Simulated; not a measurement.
# Lattice dynamics of (ZnTe)2(CdSe)1 [001] superlattice, started as zinc blende

Wanted: vibrations and spectra of (ZnTe)2(CdSe)1 [001] superlattice, started as zinc blende; the cell is already relaxed.

Calculated with an electronic-structure code; DFT PBE, scalar-relativistic, plane waves, PAW.

The structure was built from a prototype and need not be the compound's stable phase.

## 1. The starting structure

Symmetry: Imm2, No. 44, orthorhombic system. The conventional cell has a = 4.350 Å, b = 4.378 Å, c = 18.607 Å, α = 90.00°, β = 90.00°, γ = 90.00°. Nearest to Cd lie 2 Se at 2.69 Å and 2 Te at 2.83 Å. Nearest to Se lie 2 Zn at 2.55 Å and 2 Cd at 2.69 Å. Nearest to Te lie 4 Zn at 2.67 Å. Te has 2 Zn at 2.67 Å and 2 Cd at 2.83 Å nearest. Nearest to Zn lie 2 Se at 2.55 Å and 2 Te at 2.67 Å. Nearest to Zn lie 4 Te at 2.67 Å. Farther neighbours and most contacts between anions are not listed.

Coordinates:

```cif
data_structure
_symmetry_space_group_name_H-M 'P 1'
_symmetry_Int_Tables_number 1
_cell_length_a 4.3783
_cell_length_b 4.3497
_cell_length_c 9.8019
_cell_angle_alpha 102.820
_cell_angle_beta 77.095
_cell_angle_gamma 90.000
_cell_volume 177.18
loop_
_atom_site_label
_atom_site_type_symbol
_atom_site_fract_x
_atom_site_fract_y
_atom_site_fract_z
_atom_site_occupancy
Cd1 Cd 0.65842 0.34158 0.68317 1
Se2 Se 0.07424 0.42576 0.85153 1
Te3 Te 0.42100 0.07900 0.15800 1
Te4 Te 0.75563 0.74437 0.48873 1
Zn5 Zn 0.00313 0.99687 0.99373 1
Zn6 Zn 0.33758 0.66242 0.32485 1
```

## 2. Zone-centre response

The cell comes from relaxations at this level that are not shown. The zone centre is the only wavevector solved here; it holds the modes that light can see, as far as symmetry allows. No field response is asked.

The input, input.yaml:

```yaml
crystal:
  lattice:
    - [3.0959379079, 3.0959379079, 0.0]
    - [-3.0757228235, 3.0757228235, 0.0]
    - [3.0858303657, 0.0101075421, 9.3034506656]
  atoms:
    - { symbol: Cd, position: [0.6584166224, 0.3415833776, 0.6831667552] }
    - { symbol: Se, position: [0.0742368415, 0.4257631585, 0.8515263169] }
    - { symbol: Te, position: [0.4210016007, 0.0789983993, 0.1579967986] }
    - { symbol: Te, position: [0.7556339931, 0.7443660069, 0.4887320139] }
    - { symbol: Zn, position: [0.003134766, -0.003134766, -0.0062695321] }
    - { symbol: Zn, position: [0.3375761763, 0.6624238237, 0.3248476475] }
kpoints:
  mp_grid: { grid: [8, 8, 8] }
hamiltonian:
  xc: pbe
scf:
  occupations: { method: fixed }
output:
  eigenvalues: true
phonons:
  method: dfpt
```

The run is started by

```sh
dft run input.yaml --threads 8 --pin off --max-ram 14336MiB --backend cpu --events-out ev --progress --plain --runs-dir out
```

Numbers of over 12 decimals in the logs are rounded to 6 here.

Log:

```text
Warning: crystal.symmetry: narrowed to the stabiliser of the run's FFT grids — unitary ops 4 → 1. A phonons.method: dfpt run fills in the rows of the dynamical matrix that it does not solve by its symmetry operations, which is exact only for operations that map its FFT grids onto themselves: filled in by any other, the frequencies could depend on the order in which like atoms are typed, or, by more than the grids' own error, on where the crystal sits among the grids' points. Excluded: 3 operations. The run can therefore solve more perturbations, solve them on more k-points, or both, and cost more. [rest of the remark cut]
Engine: dft, aarch64-unknown-linux-gnu
Pseudopotentials: kind: paw
Pseudopotential: Cd, paw, valence charge 20, recommended cutoff 420 eV (normal), Cd.paw
Pseudopotential: Se, paw, valence charge 16, recommended cutoff 420 eV (normal), Se.paw
Pseudopotential: Te, paw, valence charge 16, recommended cutoff 420 eV (normal), Te.paw
Pseudopotential: Zn, paw, valence charge 12, recommended cutoff 420 eV (normal), Zn.paw
Functional definition: PBE
  parameter kappa = 0.804
  parameter beta = 0.066725
  exchange = pbe_x(kappa = kappa, mu = beta*pi^2/3)
  correlation = pbe_c(beta = beta)
Crystal: 6 atoms, lattice volume = 177.180 Å³
Basis set: ecut = 420 eV, 3479 PW (Γ), exchange–correlation on 60×60×144 points (8 copies of the dense FFT grid, shifted against one another)
Bands: 56, of which v1, the nominal top of the filled ones, is band 46 counted from 1 (45 counted from 0)
Symmetry: 4 space group operations
k-points: 260 of 512 (irreducible under 1 space group operation, time reversal used)
Non-local potential: Cd, projectors of the file, l = 0: 3, l = 1: 2, l = 2: 2, l = 3: 1
Non-local potential: Se, projectors of the file, l = 0: 2, l = 1: 2, l = 2: 3, l = 3: 1
Non-local potential: Te, projectors of the file, l = 0: 2, l = 1: 2, l = 2: 2, l = 3: 2
Non-local potential: Zn, projectors of the file, l = 0: 2, l = 1: 2, l = 2: 3, l = 3: 1
PAW form: soft (Blöchl's): semilocal exchange-correlation on the pseudo side does not see the compensation charge
PAW one-centre angular grid: Cd, 590 points (default); XC on 64 Gauss nodes
PAW one-centre angular grid: Se, 590 points (default); XC on 64 Gauss nodes
PAW one-centre angular grid: Te, 590 points (default); XC on 64 Gauss nodes
PAW one-centre angular grid: Zn, 590 points (default); XC on 64 Gauss nodes
Initial density: superposition of atomic densities (neutral atoms: chi_scale 0, normalization atom), corrected by the library's trained network
Initial wavefunctions: pseudopotential atomic-orbital guess
Functional: x = pbe(κ = 0.804, μ = 0.219515), c = pbe(β = 0.066725)
SCF iter   1: F=—  HF=-34324.609868 eV  |F-HF|=—  |Δ(HF+E_count)|=         —  Δρ=1.09e-3  dr2=4.21e-3  ethr=1.77e-3  ⟨swp⟩=5.3  Hψ=46126  notcnv=0  defer=2063
preconditioner: auto → Resta (q_TF=auto, 2.446 Å⁻¹)  ε∞=4.7  [insulator: Δε(μ)=0.620 eV  Ē_g=10.699 eV  n_scr=50 (ndim 8)  ℏωp=20.5 eV  f_vac=0.151  ε∞_Penn≈4.7]
SCF iter   2: F=—  HF=-34324.609713 eV  |F-HF|=—  |Δ(HF+E_count)|=   1.55e-4  Δρ=6.65e-4  dr2=1.42e-3  ethr=4.58e-6  ⟨swp⟩=2.8  Hψ=26469  notcnv=0  defer=2080
SCF iter   3: F=—  HF=-34324.609898 eV  |F-HF|=—  |Δ(HF+E_count)|=   1.85e-4  Δρ=5.45e-4  dr2=3.07e-4  ethr=1.54e-6  ⟨swp⟩=2.0  Hψ=20853  notcnv=0  defer=2080
SCF iter   4: F=—  HF=-34324.609766 eV  |F-HF|=—  |Δ(HF+E_count)|=   1.32e-4  Δρ=1.40e-4  dr2=5.59e-5  ethr=3.33e-7  ⟨swp⟩=2.0  Hψ=18787  notcnv=0  defer=2060
SCF iter   5: F=—  HF=-34324.609780 eV  |F-HF|=—  |Δ(HF+E_count)|=   1.36e-5  Δρ=7.50e-5  dr2=1.80e-5  ethr=6.07e-8  ⟨swp⟩=2.0  Hψ=18554  notcnv=0  defer=1292
SCF iter   6: F=—  HF=-34324.609800 eV  |F-HF|=—  |Δ(HF+E_count)|=   2.01e-5  Δρ=3.66e-5  dr2=3.16e-6  ethr=1.95e-8  ⟨swp⟩=2.0  Hψ=20333  notcnv=0  defer=1111
SCF iter   7: F=—  HF=-34324.609801 eV  |F-HF|=—  |Δ(HF+E_count)|=   7.81e-7  Δρ=1.42e-5  dr2=3.38e-7  ethr=3.43e-9  ⟨swp⟩=2.0  Hψ=25274  notcnv=0  defer=1027
SCF iter   8: F=—  HF=-34324.609801 eV  |F-HF|=—  |Δ(HF+E_count)|=   4.04e-7  Δρ=8.65e-6  dr2=9.95e-8  ethr=3.67e-10  ⟨swp⟩=2.0  Hψ=20387  notcnv=0  defer=1028
SCF iter   9: F=—  HF=-34324.609801 eV  |F-HF|=—  |Δ(HF+E_count)|=   3.83e-8  Δρ=2.36e-6  dr2=1.34e-8  ethr=1.08e-10  ⟨swp⟩=2.0  Hψ=19308  notcnv=0  defer=1030
SCF iter  10: F=—  HF=-34324.609801 eV  |F-HF|=—  |Δ(HF+E_count)|=   1.75e-8  Δρ=8.36e-7  dr2=1.82e-9  ethr=1.46e-11  ⟨swp⟩=2.0  Hψ=20332  notcnv=0  defer=1031
SCF iter  11: F=—  HF=-34324.609801 eV  |F-HF|=—  |Δ(HF+E_count)|=   2.94e-9  Δρ=2.71e-7  dr2=2.82e-10  ethr=1.98e-12  ⟨swp⟩=2.0  Hψ=24217  notcnv=0  defer=1031
SCF iter  12: F=-34324.609801 eV  HF=-34324.609801 eV  |F-HF|=7.28e-12  |Δ(HF+E_count)|=  3.13e-10  Δρ=1.58e-7  dr2=5.36e-11  ethr=1.00e-12  ⟨swp⟩=15.4  Hψ=102259  notcnv=0
SCF 1 converged in 12 iterations: F = -34324.609801 eV  dr2 = 5.36e-11
  greatest PAW one-centre occupation: 1.000 electrons in one spin orbital (limit 2), on the Cd atom at site 0 (counted from 0), in its partial waves of l = 0
DFPT response loops at Γ: preconditioner auto → Resta (q_TF=auto, 2.446 Å⁻¹)  ε∞=9.8 (no band partly filled); β = 1.00, the filter's whole step (`scf.mixing.beta` (0.50) is not read by the response loops at its default; to damp them type it under 1.00, their step now; it binds the ground state too); Broyden in place of MSR1
SCF converged after 12 iterations
Free energy (F): -34324.609801 eV
Harris-Foulkes:  -34324.609801 eV  (|F-HF|=7.28e-12)
Internal energy: -34324.609801 eV  (E = F + TS)
E sigma→0 (E₀):  -34324.609801 eV
Fermi energy:    6.730437 eV
--- Per-component energies (eV) ---
  E_band       = -1479.732144
  E_kinetic    = 1244.529863
  E_local      = -13452.106265  (includes V_loc(G=0)·N_el)
  E_nonlocal   = 45.845312
  E_hartree    = 6594.763343
  E_xc         = -802.119769
  E_vxc        = -629.594522  (∫ρ·V_xc dr)
  E_paw        = -18976.723559  (= ΣΔE_a)
  E_vpaw       = -1877.931766  (= ΣTr[D̂ρ^β])
  E_aug_tail   = -0.001713  (compensation charges beyond the density's cutoff)
  E_ewald      = -8978.797014
  E_smearing   = -0.000000  (= −TS)
  E_closure    = 0.000000  (closes the sum)
  Σ components = -34324.609801   (vs F -34324.609801, Δ=0.00e0)
--- Band table (eV; the first three rows and the last of 260) ---
  k-point 0: bands = [... 42 lower, 5.3445, 6.5002, 6.6015, 6.7304, 7.3564, 9.2611, 9.5207, 9.9462, ... 6 higher]
  k-point 1: bands = [... 42 lower, 5.3964, 6.2213, 6.5560, 6.6917, 7.6391, 9.2491, 9.5122, 9.9292, ... 6 higher]
  k-point 2: bands = [... 42 lower, 5.5226, 5.7365, 6.4311, 6.5892, 8.1255, 9.2356, 9.4475, 9.9270, ... 6 higher]
  k-point 259: bands = [... 42 lower, 4.3356, 4.4443, 4.6880, 4.7404, 9.3098, 9.3148, 10.2834, 10.5153, ... 6 higher]
--- Phonons (Γ-DFPT): 18 representative perturbations + reference, on 260 of 512 k-points (Σ response iterations 68) ---
  ASR residual: 2.437e-4 → 0.000e0 eV/Å²; symmetrization residual: 2.612e-5 eV/Å²
  The last average, over the group as it would stand without the narrowing to the FFT grids, took up to 4.566e-5 eV/Å² of the zone centre's force constants
  ASR residual per site (eV/Å²): 7.96e-5 1.83e-4 7.30e-5 8.18e-5 1.70e-4 2.44e-4
  Γ frequencies (cm⁻¹): 0.00 0.00 0.00 42.91 43.10 53.35 53.37 103.01 116.51 138.24 159.01 160.19 161.53 165.49 166.07 169.02 173.91 187.53
  non-analytic LO–TO correction: not included (Born effective charges unavailable; polar crystals: no LO–TO splitting at Γ)
```

The job ended after 9.8 min (8 threads of Arm Neoverse V2, shared host; peak memory 7.3 GiB).

This step gave:

```
gap on the k-mesh                                       : 0.6260 eV
volume per atom                                         : 29.53 Å³
sum-rule residual before enforcement                    : 2.44e-4 eV/Å²
point group                                             : mm2
highest optical mode at the zone centre (no LO-TO term) : 187.5 cm⁻¹
lowest optical zone-centre mode                         : 42.91 cm⁻¹
```

Without the LO-TO term. Patterns of degenerate modes are one choice out of their space. The modes at Γ (shares of kinetic energy by element, %):

| mode | frequency (cm⁻¹) | symmetry | Cd % | Se % | Te % | Zn % |
| --- | --- | --- | --- | --- | --- | --- |
| 1 | 0.0 | acoustic | 19 | 14 | 44 | 23 |
| 2 | 0.0 | acoustic | 19 | 14 | 44 | 23 |
| 3 | 0.0 | acoustic | 19 | 14 | 44 | 23 |
| 4 | 42.9 | B1 | 36 | 4 | 40 | 19 |
| 5 | 43.1 | B2 | 36 | 12 | 29 | 22 |
| 6 | 53.4 | not assigned | 0 | 25 | 18 | 57 |
| 7 | 53.4 | not assigned | 16 | 3 | 46 | 34 |
| 8 | 103.0 | A1 | 32 | 1 | 59 | 9 |
| 9 | 116.5 | A1 | 7 | 29 | 35 | 28 |
| 10 | 138.2 | B1 | 43 | 0 | 56 | 0 |
| 11 | 159.0 | A1 | 36 | 28 | 25 | 11 |
| 12 | 160.2 | B2 | 25 | 58 | 8 | 9 |
| 13 | 161.5 | B1 | 0 | 41 | 8 | 51 |
| 14 | 165.5 | B2 | 3 | 12 | 36 | 49 |
| 15 | 166.1 | B1 | 0 | 16 | 34 | 50 |
| 16 | 169.0 | B2 | 1 | 1 | 36 | 62 |
| 17 | 173.9 | A1 | 4 | 1 | 29 | 66 |
| 18 | 187.5 | A1 | 1 | 27 | 8 | 63 |

Displacements in mode 4 (42.9 cm⁻¹), the largest set to 1:
```
Cd1  1.00 -1.00  0.00
Se2 -0.41  0.41  0.00
Te3 -0.67  0.67  0.00
Te4  0.72 -0.72  0.00
Zn5 -0.57  0.57  0.00
Zn6 -0.76  0.76  0.00
```

Displacements in mode 18 (187.5 cm⁻¹), the largest set to 1:
```
Cd1  0.00  0.00 -0.14
Se2  0.00  0.00  0.78
Te3  0.00  0.00 -0.11
Te4  0.00  0.00 -0.33
Zn5  0.00  0.00 -0.85
Zn6  0.00  0.00  1.00
```

Before it was imposed, the acoustic sum rule was missed by 2.4e-4 eV/Å². Small misses are needed for a sound result but don't prove that mesh and cutoff are converged. The lowest optical mode is real, 42.9 cm⁻¹.

## 3. Another isotope, element Cd, natural mass 112.414 amu

An isotope changes the mass and not the force constants, so no new electronic calculation is needed; the shifts show which modes move this element.

The same force constants with the mass of Cd changed from 112.414 to 115.905 u (phonopy, no LO-TO term). Both lists are sorted by frequency; levels can cross, so a row need not hold one and the same mode. Modes under 3 cm⁻¹ are left out. Isotope shifts, by row:

| q | rank | natural mass (cm⁻¹) | changed mass (cm⁻¹) |
| --- | --- | --- | --- |
| 0 0 0 | 4 | 42.91 | 42.67 |
| 0 0 0 | 5 | 43.1 | 42.85 |
| 0 0 0 | 6 | 53.35 | 53.25 |
| 0 0 0 | 7 | 53.37 | 53.35 |
| 0 0 0 | 8 | 103 | 102.5 |
| 0 0 0 | 9 | 116.5 | 116.4 |
| 0 0 0 | 10 | 138.2 | 137.3 |
| 0 0 0 | 11 | 159 | 158.2 |
| 0 0 0 | 12 | 160.2 | 159.6 |
| 0 0 0 | 13 | 161.5 | 161.5 |
| 0 0 0 | 14 | 165.5 | 165.4 |
| 0 0 0 | 15 | 166.1 | 166.1 |
| 0 0 0 | 16 | 169 | 169 |
| 0 0 0 | 17 | 173.9 | 173.8 |
| 0 0 0 | 18 | 187.5 | 187.5 |

A mode of this element alone would shift by -1.52 %. The highest zone-centre frequency without the field goes from 187.5 to 187.5 cm⁻¹ (-0.0 %). The product of the frequency ratios over all optical modes at Γ is 0.964; the product rule, (m/m′)^(3k/2) (M′/M)^(3/2) with k = 1 such atoms and M the mass of the cell, gives 0.964.

## 4. Another isotope, element Se, natural mass 78.971 amu

The same for Se, from 78.97 to 81.92 u.

A mode of this element alone would shift by -1.81 %. The highest zone-centre frequency without the field goes from 187.5 to 186.7 cm⁻¹ (-0.5 %). The product of the frequency ratios over all optical modes at Γ is 0.954; the product rule, (m/m′)^(3k/2) (M′/M)^(3/2) with k = 1 such atoms and M the mass of the cell, gives 0.954.

## 5. Isotope substitution, element Te, natural mass 127.6 amu

The same for Te, from 127.60 to 129.91 u.

A mode of this element alone would shift by -0.89 %. The highest zone-centre frequency without the field goes from 187.5 to 187.4 cm⁻¹ (-0.1 %). The product of the frequency ratios over all optical modes at Γ is 0.959; the product rule, (m/m′)^(3k/2) (M′/M)^(3/2) with k = 2 such atoms and M the mass of the cell, gives 0.959.

## 6. Isotope substitution, element Zn, natural mass 65.38 amu

The same for Zn, from 65.38 to 67.92 u.

The same force constants with the mass of Zn changed from 65.380 to 67.925 u (phonopy, no LO-TO term). Both lists are sorted by frequency; levels can cross, so a row need not hold one and the same mode. Modes under 3 cm⁻¹ are left out. Isotope shifts, by row:

| q | rank | natural mass (cm⁻¹) | changed mass (cm⁻¹) |
| --- | --- | --- | --- |
| 0 0 0 | 4 | 42.91 | 42.75 |
| 0 0 0 | 5 | 43.1 | 42.91 |
| 0 0 0 | 6 | 53.35 | 52.76 |
| 0 0 0 | 7 | 53.37 | 53.02 |
| 0 0 0 | 8 | 103 | 102.8 |
| 0 0 0 | 9 | 116.5 | 115.9 |
| 0 0 0 | 10 | 138.2 | 138.2 |
| 0 0 0 | 11 | 159 | 158.7 |
| 0 0 0 | 12 | 160.2 | 159.8 |
| 0 0 0 | 13 | 161.5 | 160 |
| 0 0 0 | 14 | 165.5 | 164.1 |
| 0 0 0 | 15 | 166.1 | 164.6 |
| 0 0 0 | 16 | 169 | 167 |
| 0 0 0 | 17 | 173.9 | 171.8 |
| 0 0 0 | 18 | 187.5 | 185.3 |

A mode of this element alone would shift by -1.89 %. The highest zone-centre frequency without the field goes from 187.5 to 185.3 cm⁻¹ (-1.2 %). The product of the frequency ratios over all optical modes at Γ is 0.904; the product rule, (m/m′)^(3k/2) (M′/M)^(3/2) with k = 2 such atoms and M the mass of the cell, gives 0.904.

## 7. Results

| Quantity | Value |
| --- | --- |
| space group (within 0.01 Å) | Imm2 |
| volume per atom | 29.5 Å³ |
| gap on the k-mesh | 0.626 eV |
| highest optical mode at the zone centre (no LO-TO term) | 188 cm⁻¹ |
| lowest optical zone-centre mode | 42.9 cm⁻¹ |
| imaginary modes at Γ (the only wavevector solved) | none |

What this shows: The structure is stable against zone-centre distortions, since no mode there is imaginary; other wavevectors were not solved, so zone-boundary instabilities are untested. Without the field, the optical modes at Γ span 43 to 188 cm⁻¹. No dispersion was computed. Spin-orbit coupling is left out, which can matter for the heavy elements here. The starting cell was built on a prototype and not taken from a measurement, so the phase need not exist. These are harmonic frequencies at zero temperature: anharmonic shifts, linewidths and thermal expansion are left out.

[Logs are printed without paths, hosts, clocks, repeated set-up lines and the standing remarks that a program may print on its own settings, such as how far it seeks lower states.]

[Hosts, paths, dates, database ids (printed as entryN), source tags and the programs' standing remarks are cut or masked in the printed files.]
